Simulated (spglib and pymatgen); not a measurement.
```
CELL_PARAMETERS angstrom
      3.52810     0.00000     0.00000
      0.00000     3.52810     0.00000
      0.00000     0.00000     3.52810
ATOMIC_POSITIONS crystal
  Ho 0.00000 0.00000 0.00000
  Zn 0.50000 0.50000 0.50000
```

Task: Compute the reciprocal basis b1, b2, b3 (a_i·b_j = 2π δ_ij).

Result: rows in 1/Å:
```
1.7809  0.0000  0.0000
0.0000  1.7809  0.0000
0.0000  0.0000  1.7809
```

Zone volume 5.648 Å⁻³.

Task: Reduce the Γ-centred 9×9×9 Monkhorst–Pack mesh by symmetry and time reversal: how many points are left?

Result: 35 of 729.

Structure: Materials Project mp-2249, relaxed with DFT. Worked out with spglib and pymatgen to 0.01 Å.
